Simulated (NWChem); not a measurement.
|  | SMILES | formula | geometry optimised at |
|---|---|---|---|
| A | C=C=CCN | C4H7N | PBE0/def2-SVP |
| B | C#CCCN | C4H7N | PBE0/def2-SVP |
| C | CCSC=O | C3H6OS | PBE0/def2-SVP |
| D | C[C@@H]1OCS1 | C3H6OS | PBE0/def2-SVP |

Q: Rank by dipole moment, lowest first, as NWChem gives it at B3LYP/def2-TZVP. Flexible species stand in one conformer each, which need not be the lowest.

A: D (0.35 D), A (0.96 D), B (1.25 D), C (1.66 D)
